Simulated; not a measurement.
# Minibands of CdS/MgS superlattices, part 2 of 4

Aim: gap, minibands and decay constants of CdS/MgS superlattices of several periods. The crystals are CdS zinc blende(001) and MgS zinc blende(001), on a common net of side 4.2 Å (+0.0 % and +4.2 % against typed lattice constants near PBE's). Layer spacings come from each crystal relaxed along the normal on that net, and the joins take bond lengths estimated from both crystals. The stacks are then relaxed. The first steps treat the bulk crystals alone.

PBE DFT, plane waves, PAW files (the session's first sound run).

So far, gap on the k-mesh (eV): step 3 (band edges, strain -0.0001, crystal CdS zinc blende(001)) 1.03.

**4. Relaxing along the normal, strain 0.0421, crystal MgS zinc blende(001)**

System of this step: MgS. The structure is tetragonal, space group I-4m2 (No. 119). Conventional cell: a = 4.200 Å, b = 4.200 Å, c = 5.532 Å, α = 90.00°, β = 90.00°, γ = 90.00°. Nearest to Mg lie 4 S at 2.51 Å. Nearest to S lie 4 Mg at 2.51 Å. Farther neighbours and most contacts between anions are not listed.

The crystal is held to the common net and relaxed along the normal.

input.yaml reads:

```yaml
crystal:
  lattice:
    - [4.2, 0.0, 0.0]
    - [0.0, 4.2, 0.0]
    - [0.0, 0.0, 5.5322121266]
  atoms:
    - { symbol: Mg, position: [0.0, 0.0, 0.0] }
    - { symbol: S, position: [0.5, 0.0, 0.25] }
    - { symbol: Mg, position: [0.5, 0.5, 0.5] }
    - { symbol: S, position: [0.0, 0.5, 0.75] }
kpoints:
  mp_grid: { grid: [6, 6, 4] }
scf:
  occupations: { method: fixed }
  max_iter: 120
hamiltonian:
  xc: pbe
output: {}
relax:
  f_tol: 0.01
  max_steps: 40
  cell: { fix: [a, b, angles] }
```

Started as:

```
$ dft run input.yaml --threads 4 --pin off --max-ram 10240MiB --backend cpu --events-out ev --progress --plain --runs-dir out
```

Numbers of over 12 decimals in the logs are rounded to 6 here.

What it wrote:

```text
[...]
Crystal: 4 atoms, lattice volume = 97.588 Å³
Basis set: ecut = 420 eV, 1887 PW (Γ), exchange–correlation on 60×60×80 points (8 copies of the dense FFT grid, shifted against one another)
Bands: 20, of which v1, the nominal top of the filled ones, is band 16 counted from 1 (15 counted from 0)
Symmetry: 16 space group operations
[...]
k-points: 30 of 144 (time reversal used)
[...]
SCF iter   1: F=—  HF=-5657.376706 eV  |F-HF|=—  |Δ(HF+E_count)|=         —  Δρ=4.98e-4  dr2=1.13e-4  ethr=1.77e-3  ⟨swp⟩=5.0  Hψ=2576  notcnv=0  defer=59
[...]
SCF iter   6: F=-5657.374674 eV  HF=-5657.374674 eV  |F-HF|=5.71e-8  |Δ(HF+E_count)|=   1.62e-7  Δρ=9.08e-6  dr2=7.61e-8  ethr=3.13e-10  ⟨swp⟩=2.8  Hψ=2495  notcnv=0
SCF 1 converged in 6 iterations: F = -5657.374674 eV  dr2 = 7.61e-8
[...]
relax step   1: F+E_penalty+E_count = -5657.37467404 eV  Δ(F+E_penalty+E_count) = +0.000e0 eV  max|allowed force component| = 3.556e-17 eV/Å  Δτ_max = 0.0000 Å  P = -2.784 GPa  Ω = 97.588 Å³  fix = [a, b, alpha, beta, gamma]  reactions: a -3.266, b -3.266 GPa  (6 SCF iters, dr2 threshold 1.00e-7 eV, accepted)
Crystal: 4 atoms, lattice volume = 95.525 Å³
Basis set: ecut = 420 eV, 1839 PW (Γ), exchange–correlation on 60×60×80 points (8 copies of the dense FFT grid, shifted against one another)
[...]
SCF iter   5: F=-5657.391447 eV  HF=-5657.391447 eV  |F-HF|=1.09e-7  |Δ(HF+E_count)|=   2.53e-6  Δρ=7.23e-6  dr2=4.94e-8  ethr=1.25e-9  ⟨swp⟩=4.6  Hψ=1978  notcnv=0
SCF 2 converged in 5 iterations: F = -5657.391447 eV  dr2 = 4.94e-8
relax step   2: F+E_penalty+E_count = -5657.39144701 eV  Δ(F+E_penalty+E_count) = -1.677e-2 eV  max|allowed force component| = 4.250e-17 eV/Å  Δτ_max = 0.0000 Å  P = -1.895 GPa  Ω = 95.525 Å³  energy of the carried Pulay correction = +4.040e-5 eV  fix = [a, b, alpha, beta, gamma]  reactions: a -2.455, b -2.455 GPa  (5 SCF iters, dr2 threshold 4.00e-7 eV, accepted)
Crystal: 4 atoms, lattice volume = 93.988 Å³
Basis set: ecut = 420 eV, 1805 PW (Γ), exchange–correlation on 60×60×80 points (8 copies of the dense FFT grid, shifted against one another)
[...]
SCF iter   5: F=-5657.395183 eV  HF=-5657.395183 eV  |F-HF|=5.67e-8  |Δ(HF+E_count)|=   1.41e-6  Δρ=6.18e-6  dr2=3.67e-8  ethr=1.25e-9  ⟨swp⟩=4.1  Hψ=1893  notcnv=0
SCF 3 converged in 5 iterations: F = -5657.395183 eV  dr2 = 3.67e-8
relax step   3: F+E_penalty+E_count = -5657.39518328 eV  Δ(F+E_penalty+E_count) = -3.736e-3 eV  max|allowed force component| = 1.236e-16 eV/Å  Δτ_max = 0.0000 Å  P = -1.185 GPa  Ω = 93.988 Å³  energy of the carried Pulay correction = +7.106e-5 eV  fix = [a, b, alpha, beta, gamma]  reactions: a -1.780, b -1.780 GPa  (5 SCF iters, dr2 threshold 4.00e-7 eV, accepted)
Basis set: ecut = 420 eV, 1805 PW (Γ), exchange–correlation on 60×60×72 points (8 copies of the dense FFT grid, shifted against one another)
[...]
SCF iter   1: F=—  HF=-5657.394912 eV  |F-HF|=—  |Δ(HF+E_count)|=         —  Δρ=1.22e-5  dr2=3.42e-8  ethr=5.14e-7  ⟨swp⟩=3.0  Hψ=3971  notcnv=0  defer=60
eigensolver tolerance schedule: the retry pair's looser diagonalisation over-reported the residual by 4804.03 of it (diagonalisation noise at 3.90 of the residual, at the tolerance the schedule requests for it); recorded, not acted on — ethr = c·dr2/N_el stays at c = 1.0e-1
[...]
SCF iter   2: F=—  HF=-5657.395112 eV  |F-HF|=—  |Δ(HF+E_count)|=   2.00e-4  Δρ=7.23e-6  dr2=2.22e-8  ethr=1.07e-10  ⟨swp⟩=3.1  Hψ=1278  notcnv=0  defer=59
[...]
SCF iter   6: F=-5657.395112 eV  HF=-5657.395112 eV  |F-HF|=6.37e-12  |Δ(HF+E_count)|=  3.64e-11  Δρ=8.01e-8  dr2=6.58e-12  ethr=1.00e-12  ⟨swp⟩=4.5  Hψ=1944  notcnv=0
SCF 4 converged in 6 iterations: F = -5657.395112 eV  dr2 = 6.58e-12
relax step   4: F+E_penalty+E_count = -5657.39511174 eV  Δ(F+E_penalty+E_count) = +7.154e-5 eV  max|allowed force component| = 1.237e-16 eV/Å  Δτ_max = 0.0000 Å  P = -1.184 GPa  Ω = 93.988 Å³  fix = [a, b, alpha, beta, gamma]  reactions: a -1.780, b -1.780 GPa  stress off target by 5.96e-3 GPa on what of the cell is left free  SCF on the basis re-selected at this cell (its energy is not comparable with the rows above)  (6 SCF iters)
[...]
SCF converged after 6 iterations
Free energy (F): -5657.395112 eV
[...]
Internal energy: -5657.395112 eV  (E = F + TS)
E sigma→0 (E₀):  -5657.395112 eV
Fermi energy:    3.020677 eV
[...]
--- Stress (GPa, compression-positive) ---
       -1.779704       0.000000       0.000000
        0.000000      -1.779704       0.000000
        0.000000       0.000000       0.005957
  P = ⅓ Tr σ = -1.1845 GPa (-11.845 kbar)
--- Relaxed structure (3 steps of the walk, 3 accepted, 1 SCFs on fresh bases) ---
[...]
cell:  # Å, volume = 93.9876 Å³
    - [4.2, 0.0, 0]
    - [0.0, 4.2, 0]
    - [0, 0, 5.328093]
  atoms:
    - { symbol: Mg, position: [0, 0, 0] }
    - { symbol: S, position: [0.5, 0, 0.25] }
    - { symbol: Mg, position: [0.5, 0.5, 0.5] }
    - { symbol: S, position: [0, 0.5, 0.75] }
```

The job ended after 4.9 s (4 threads of Arm Neoverse V1, shared host; peak memory 0.42 GiB).

Relaxation path:

| step | energy less that of the first step (eV) | largest force component (eV/Å) | pressure (GPa) | volume (Å³) |
| --- | --- | --- | --- | --- |
| 1 | 0.0000 | 0.0000 | -2.78 | 97.59 |
| 2 | -0.0168 | 0.0000 | -1.90 | 95.52 |
| 3 | -0.0205 | 0.0000 | -1.18 | 93.99 |
| 4* | -0.0204 | 0.0000 | -1.18 | 93.99 |

Relaxation steps marked * repeat the geometry before them on a plane-wave basis chosen anew for their cell, so energy and pressure can jump there.

The run keeps the 16 symmetry operations that it works with, so distortions that break them were not tested.

| conventional cell, symmetrised | before | after | change |
| --- | --- | --- | --- |
| a (Å) | 4.200 | 4.200 | +0.0 % |
| b (Å) | 4.200 | 4.200 | +0.0 % |
| c (Å) | 5.532 | 5.328 | -3.7 % |
| volume (Å³/atom) | 24.40 | 23.50 | -3.7 % |

Final coordinates:

```xyz
4
Lattice="4.2000 0.0000 0.0000 0.0000 4.2000 0.0000 0.0000 0.0000 5.3281" Properties=species:S:1:pos:R:3 pbc="T T T"
Mg    0.0000    0.0000    0.0000
S     2.1000    0.0000    1.3320
Mg    2.1000    2.1000    2.6640
S     0.0000    2.1000    3.9961
```

This step gave:

```
free energy  : -5657.3951 eV
Fermi energy : 3.021 eV
pressure     : -1.184 GPa
```

The cell shrank by 3.7 % in volume.

**5. Band edges, strain 0.0421, crystal MgS zinc blende(001)**

The band edges of the next crystal.

input.yaml reads:

```yaml
crystal:
  lattice:
    - [4.2, 0.0, 0.0]
    - [0.0, 4.2, 0.0]
    - [0.0, 0.0, 5.3280934122]
  atoms:
    - { symbol: Mg, position: [0.0, 0.0, 0.0] }
    - { symbol: S, position: [0.5, 0.0, 0.25] }
    - { symbol: Mg, position: [0.5, 0.5, 0.5] }
    - { symbol: S, position: [0.0, 0.5, 0.75] }
kpoints:
  mp_grid: { grid: [6, 6, 6] }
  band_path: { path: [VBM, CBM], npoints: 24 }
scf:
  occupations: { method: fixed }
  max_iter: 120
hamiltonian:
  xc: pbe
output:
  eigenvalues: true
checkpoint:
  write: MgS.run
  compress: false
  write_wavefunctions: false
```

What it wrote:

```text
[...]
Crystal: 4 atoms, lattice volume = 93.988 Å³
Basis set: ecut = 420 eV, 1805 PW (Γ)
Bands: 20, of which v1, the nominal top of the filled ones, is band 16 counted from 1 (15 counted from 0)
Symmetry: 16 space group operations
[...]
k-points: 40 of 216 (time reversal used)
[...]
SCF iter   1: F=—  HF=-5657.397582 eV  |F-HF|=—  |Δ(HF+E_count)|=         —  Δρ=5.19e-4  dr2=1.21e-4  ethr=1.77e-3  ⟨swp⟩=5.0  Hψ=3463  notcnv=0  defer=79
[...]
SCF iter   6: F=-5657.395283 eV  HF=-5657.395283 eV  |F-HF|=5.69e-8  |Δ(HF+E_count)|=   1.85e-7  Δρ=9.16e-6  dr2=7.62e-8  ethr=3.13e-10  ⟨swp⟩=4.3  Hψ=3588  notcnv=0
SCF 1 converged in 6 iterations: F = -5657.395283 eV  dr2 = 7.62e-8
[...]
SCF converged after 6 iterations
Free energy (F): -5657.395283 eV
[...]
Internal energy: -5657.395283 eV  (E = F + TS)
E sigma→0 (E₀):  -5657.395283 eV
Fermi energy:    3.020499 eV
[...]
--- Band table (eV; the first three rows and the last of 40) ---
  k-point 0: bands = [... 12 lower, 1.5682, 2.7966, 2.7966, 3.0205, 6.1136, 6.6788, 7.9211, 10.7270]
  k-point 1: bands = [... 12 lower, 1.6369, 2.6431, 2.6962, 2.6962, 6.6169, 6.9488, 8.0501, 10.4545]
  k-point 2: bands = [... 12 lower, 1.8323, 1.9390, 2.4389, 2.4389, 7.5913, 7.6227, 8.4184, 9.7053]
  k-point 39: bands = [... 12 lower, 1.1275, 1.1275, 1.6028, 1.6028, 8.8449, 8.8449, 10.7458, 10.7458]
```

Wall time 5.6 s (4 threads); peak memory 0.39 GiB; 21 s of CPU time.

This step gave:

```yaml
free_energy: -5657.3953 eV
fermi_energy: 3.020 eV
gap_on_the_k_mesh: 3.093 eV
gap_on_path: 3.093 eV, by band count; negative where bands overlap
```

Levels at VBM (eV): -2.53, -1.45, -1.45, -0.22, -0.22, 0.00, 3.09, 3.66, 4.90, 7.71.

The searched edges give 3.09 eV, as on the mesh.

**6. Relaxation, stack CdS 2 / MgS 8, atomic layers of each crystal 2×8**

System of this step: CdS (2) / MgS (8). The cell holds 10 atoms: 5 S, 1 Cd and 4 Mg. Cell: a = 4.200 Å, b = 4.200 Å, c = 13.932 Å, α = 81.3°, β = 81.3°, γ = 90.0°. Regions: 0: CdS, 2 atoms (1 S and 1 Cd); 1: MgS, 8 atoms (4 S and 4 Mg). The structure's axis is c.

The stack is relaxed at a fixed cell, since the spacings at the joins were only estimated. The total length stays as laid.

input.yaml reads:

```yaml
crystal:
  lattice:
    - [4.2, 0.0, 0.0]
    - [0.0, 4.2, 0.0]
    - [2.1, 2.1, 13.6122288989]
  atoms:
    - { symbol: S, position: [0.5, 0.0, 0.0] }
    - { symbol: Cd, position: [0.4457506529, 0.4457506529, 0.1084986942] }
    - { symbol: S, position: [-0.1068691876, 0.3931308124, 0.2137383752] }
    - { symbol: Mg, position: [-0.1557966397, -0.1557966397, 0.3115932793] }
    - { symbol: S, position: [0.2952759083, -0.2047240917, 0.4094481834] }
    - { symbol: Mg, position: [0.2463484563, 0.2463484563, 0.5073030874] }
    - { symbol: S, position: [-0.3025789958, 0.1974210042, 0.6051579915] }
    - { symbol: Mg, position: [-0.3515064478, -0.3515064478, 0.7030128956] }
    - { symbol: S, position: [0.0995661002, -0.4004338998, 0.8008677996] }
    - { symbol: Mg, position: [0.0506386481, 0.0506386481, 0.8987227037] }
kpoints:
  mp_grid: { grid: [6, 6, 2] }
scf:
  occupations: { method: fixed }
  max_iter: 120
hamiltonian:
  xc: pbe
output:
  eigenvalues: false
  forces: true
relax:
  f_tol: 0.02
  max_steps: 40
```

What it wrote:

```text
Warning: crystal.symmetry: narrowed to the stabiliser of the k-point mesh — unitary ops 4 → 1; excluded 3 operations that carry a point of the 6×6×2 mesh (shift [0, 0, 0]) off the mesh (the run samples exactly the mesh kpoints.mp_grid names, as under crystal.symmetry.detect: false, and its converged state has the mesh's symmetry, not the crystal's; ε∞, the Born charges and the force constants of a linear response (`dielectric:` by the response, `phonons.method: dfpt`) are averaged over those of the crystal's operations that the state keeps within a tolerance, where `mesh_tensors`, `unaveraged_element` or `gamma_mean_max_change_ev_ang2` stands beside them; [rest of the remark cut]
settings of this run that can trade accuracy for cost: output.eigenvalues: false. Do not mix this run's numbers with those of runs without the same settings; the input reference describes each key
[...]
Crystal: 10 atoms, lattice volume = 240.120 Å³
Basis set: ecut = 420 eV, 4649 PW (Γ), exchange–correlation on 60×60×192 points (8 copies of the dense FFT grid, shifted against one another)
Bands: 55, of which v1, the nominal top of the filled ones, is band 45 counted from 1 (44 counted from 0)
Symmetry: 1 space group operations
k-points: 40 of 72 (time reversal used)
[...]
SCF iter   1: F=—  HF=-20472.613952 eV  |F-HF|=—  |Δ(HF+E_count)|=         —  Δρ=6.51e-4  dr2=1.20e-2  ethr=1.77e-3  ⟨swp⟩=5.1  Hψ=6876  notcnv=0  defer=262
[...]
SCF iter   6: F=-20472.613646 eV  HF=-20472.613646 eV  |F-HF|=8.37e-10  |Δ(HF+E_count)|=   1.39e-6  Δρ=8.71e-6  dr2=1.87e-7  ethr=2.58e-9  ⟨swp⟩=2.2  Hψ=6069  notcnv=0
SCF 1 converged in 6 iterations: F = -20472.613646 eV  dr2 = 1.87e-7
[...]
relax step   1: F+E_penalty+E_count = -20472.61364561 eV  Δ(F+E_penalty+E_count) = +0.000e0 eV  max|allowed force component| = 2.463e-1 eV/Å  Δτ_max = 0.0000 Å  (6 SCF iters, dr2 threshold 1.00e-5 eV, accepted)
[...]
SCF iter   5: F=-20472.625007 eV  HF=-20472.625006 eV  |F-HF|=6.75e-7  |Δ(HF+E_count)|=   2.20e-7  Δρ=1.90e-5  dr2=1.08e-6  ethr=4.21e-9  ⟨swp⟩=4.0  Hψ=6840  notcnv=0
SCF 2 converged in 5 iterations: F = -20472.625007 eV  dr2 = 1.08e-6
relax step   2: F+E_penalty+E_count = -20472.62500710 eV  Δ(F+E_penalty+E_count) = -1.136e-2 eV  max|allowed force component| = 1.690e-2 eV/Å  Δτ_max = 0.0442 Å  (5 SCF iters, dr2 threshold 3.79e-6 eV, accepted)
[...]
SCF iter   3: F=-20472.625007 eV  HF=-20472.625007 eV  |F-HF|=3.51e-8  |Δ(HF+E_count)|=   4.83e-7  Δρ=4.76e-6  dr2=8.32e-8  ethr=1.11e-10  ⟨swp⟩=3.0  Hψ=7735  notcnv=0
SCF 3 converged in 3 iterations: F = -20472.625007 eV  dr2 = 8.32e-8
relax step   3: F+E_penalty+E_count = -20472.62500738 eV  Δ(F+E_penalty+E_count) = -2.814e-7 eV  max|allowed force component| = 1.712e-2 eV/Å  Δτ_max = 0.0000 Å  (3 SCF iters, accepted)
SCF converged after 3 iterations
Free energy (F): -20472.625007 eV
[...]
Internal energy: -20472.625007 eV  (E = F + TS)
E sigma→0 (E₀):  -20472.625007 eV
Fermi energy:    3.696924 eV
[...]
--- Forces (eV/Å), atoms counted from 1 ---
  atom   1  S     -0.00000009     0.00000016     0.00100545
  atom   2  Cd     0.00000074    -0.00000192     0.00842949
  atom   3  S      0.00000013     0.00000190    -0.01686644
  atom   4  Mg    -0.00000170    -0.00000077    -0.01542749
  atom   5  S      0.00000179     0.00000123     0.00333547
  atom   6  Mg    -0.00000135    -0.00000079     0.00098738
  atom   7  S      0.00000152     0.00000044     0.00054102
  atom   8  Mg    -0.00000110    -0.00000059     0.00170990
  atom   9  S      0.00000071    -0.00000006    -0.00097482
  atom  10  Mg    -0.00000093    -0.00000004     0.01710191
  max |Σ_I F_I| component: 1.58e-4 eV/Å
--- Relaxed structure (3 steps of the walk, 3 accepted, 0 SCFs on fresh bases) ---
  F+E_penalty+E_count = -20472.62500738 eV   max|allowed force component| = 1.712e-2 eV/Å
  atoms:
    - { symbol: S, position: [0.501625, 0.00162517, -0.00325043] }
    - { symbol: Cd, position: [0.447082, 0.447082, 0.105837] }
    - { symbol: S, position: [-0.107562, 0.392438, 0.215124] }
    - { symbol: Mg, position: [-0.156194, -0.156194, 0.312388] }
    - { symbol: S, position: [0.294918, -0.205082, 0.410163] }
    - { symbol: Mg, position: [0.246018, 0.246018, 0.507964] }
    - { symbol: S, position: [-0.302890, 0.197110, 0.605779] }
    - { symbol: Mg, position: [-0.351784, -0.351784, 0.703568] }
    - { symbol: S, position: [0.099268, -0.400732, 0.801464] }
    - { symbol: Mg, position: [0.050347, 0.050347, 0.899306] }
[...]
```

The job ended after 19 s (4 threads; peak memory 0.77 GiB; 75 s of CPU time).

Step by step:

| step | energy less that of the first step (eV) | largest force component (eV/Å) |
| --- | --- | --- |
| 1 | 0.0000 | 0.2463 |
| 2 | -0.0114 | 0.0169 |
| 3 | -0.0114 | 0.0171 |

The atoms that moved most (Å):

| atom | dx | dy | dz | length |
| --- | --- | --- | --- | --- |
| S1 | 0.000 | 0.000 | -0.044 | 0.044 |
| Cd2 | 0.000 | 0.000 | -0.036 | 0.036 |
| S3 | 0.000 | 0.000 | 0.019 | 0.019 |
| Mg4 | 0.000 | 0.000 | 0.011 | 0.011 |
| S5 | 0.000 | 0.000 | 0.010 | 0.010 |
| Mg6 | 0.000 | 0.000 | 0.009 | 0.009 |
| S7 | 0.000 | 0.000 | 0.008 | 0.008 |
| S9 | 0.000 | 0.000 | 0.008 | 0.008 |

Numbers from this step:

* free energy: -20472.6250 eV
* Fermi energy: 3.697 eV

The largest force component on a free atom ends at 0.017 eV/Å.

[end of part 2 of 4]

[Logs are printed without paths, hosts, clocks, repeated set-up lines and the standing remarks that a program may print on its own settings, such as how far it seeks lower states.]

[Hosts, paths, dates, database ids (printed as entryN), source tags and the programs' standing remarks are cut or masked in the printed files.]
